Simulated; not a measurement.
Consider the energy of the reaction as written. Reaction: 2 V (bcc) + 3/2 O2 (gas) → cell A. Negative: the products are lower in energy.

Cell A: a sheet of composition V2O3, 5 atoms, hexagonal cell of 6.17 Å (33.0 Å²), symmetry P6/mmm, 0.0 Å thick under 16 Å of vacuum, in-plane vectors relaxed; planes from bottom to top: V2O3, all atoms in one plane; a model cell; spin state with PBE: parallel moments, net moment 4.0 μB a cell, k-point mesh 6×6×1.
```
CELL_PARAMETERS angstrom
      6.16885     0.00000     0.00000
     -3.08443     5.34238     0.00000
      0.00000     0.00000    16.00000
ATOMIC_POSITIONS crystal
  V  0.33333 0.66667 0.50000
  V  0.66667 0.33333 0.50000
  O  0.50000 0.00000 0.50000
  O  0.00000 0.50000 0.50000
  O  0.50000 0.50000 0.50000
```

Reference: V (bcc, Im-3m), 1 atom in the cell; spin state with PBE: no moments, k-point mesh 28×28×28 on the run's own vectors. Conventional cell: a = b = c = 2.9986 Å, α = β = γ = 90.00°.

Reference: an isolated O2 molecule (triplet) in a box of 11 × 11 × 13 Å.

All numbers come from an electronic-structure code, plane waves with PAW, the program's default PAW set, cutoff 420 eV, 500 eV for r2SCAN. The structures are at rest with PBE; other levels are single points on them. Neutral cells; Fermi-Dirac smearing of at most 0.10 eV in the solids, energies taken to zero width. The lattices are those relaxed with PBE, so at other levels the solids can be strained, which adds to the spread. A dispersion term (D3(BJ), or D4 for r2SCAN) was computed beside these levels and is taken off wherever the name lacks it. Nuclei at rest; no vibrational terms. Cells are local rest points, mostly with their start's symmetry. The d electrons get no Hubbard U. Spin states are those reached from the starting moments, not proven ground states. Cell A has symmetry P6/mmm and got no random move, so less symmetric positions, which may lie lower, weren't tried.

Q: Estimate the value that PBE returns for this input.

A: -8.99 eV, for 2 V (bcc) + 3/2 O2 (gas) → cell A.

Q: What do the other levels give, and how wide is the spread?

A: 
```csv
Functional,value (eV),less PBE
r2SCAN,-9.87,-0.88
```

The levels span 0.88 eV, from r2SCAN (-9.87) to PBE (-8.99).
